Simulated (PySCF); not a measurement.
Gas-phase reaction: BHCl₂ → BH + Cl₂

Method: PySCF energies plus ideal-gas RRHO corrections (1 bar). † marks an energy on the PBE0/def2-TZVP geometry and frequencies; other levels use their own. MP2 freezes the core. 6-31G* has spherical d functions here. All species are closed-shell singlets. B3LYP is the form with VWN-RPA correlation. MP2 isn't extrapolated to the basis-set limit.

| level | ΔH°(298 K), kJ |
|---|---|
| B3LYP/def2-TZVP† | … |
| HF/6-31G* | 707 |
| HF/def2-TZVP† | 672 |
| MP2/def2-TZVPP† | 737 |
| PBE/def2-SVP | … |
| PBE0/def2-QZVP† | 722 |
| PBE0/def2-TZVP | … |
| r2SCAN/def2-TZVP† | 743 |
| LDA/def2-TZVP† | … |
| ωB97X-V/def2-TZVP† | 712 |

Question: Some entries are withheld; supply them.

Answer: 
- B3LYP/def2-TZVP†, ΔH°(298 K), kJ: 696
- PBE/def2-SVP, ΔH°(298 K), kJ: 757
- PBE0/def2-TZVP, ΔH°(298 K), kJ: 725
- LDA/def2-TZVP†, ΔH°(298 K), kJ: 771
